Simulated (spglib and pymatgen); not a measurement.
An unreduced description of a crystal follows.

```
Ti8BiO7
1.0
    4.22675     4.48585    -5.74235
   -3.67502     4.59037     7.86273
    4.88410   -14.33043    -7.59972
Bi O Ti
1 7 8
Direct
  0.85565   0.64137   0.95910
  0.35565   0.64137   0.28114
  0.00121   0.28693   0.90200
  0.71009   0.99581   0.01620
  0.35565   0.64137   0.63706
  0.85565   0.64137   0.45910
  0.00121   0.28693   0.66176
  0.71009   0.99581   0.25644
  0.22073   0.00645   0.97071
  0.00791   0.29363   0.78523
  0.35565   0.64137   0.75565
  0.49057   0.27629   0.94749
  0.49057   0.27629   0.60563
  0.35565   0.64137   0.16255
  0.70339   0.98911   0.13297
  0.22073   0.00645   0.31257
```

### Question
What is the symmetry of this crystal? Give space group, standard cell and sites.

### Answer
Orthorhombic, point group mmm, Pearson symbol oS32; the primitive cell holds 16 atoms. Sites, in one of the equivalent choices of origin:

Space group Cmmm (No. 65); a = 7.8575 Å, b = 16.9402 Å, c = 3.0367 Å, α = 90.00°, β = 90.00°, γ = 90.00°

```
atom  site  symmetry       x       y       z
----  ----  --------  ------  ------  ------
Ti      8q       ..m  0.3175  0.1709  0.5000
Ti      4g       2mm  0.1739  0.0000  0.0000
Ti      4i       m2m  0.0000  0.2035  0.0000
Bi      2c       mmm  0.0000  0.5000  0.5000
O       8p       ..m  0.1772  0.1201  0.0000
O       4i       m2m  0.0000  0.3220  0.0000
O       2d       mmm  0.5000  0.5000  0.5000
```

Structure: Materials Project mp-1105121, relaxed with DFT. Worked out with spglib and pymatgen to 0.01 Å.
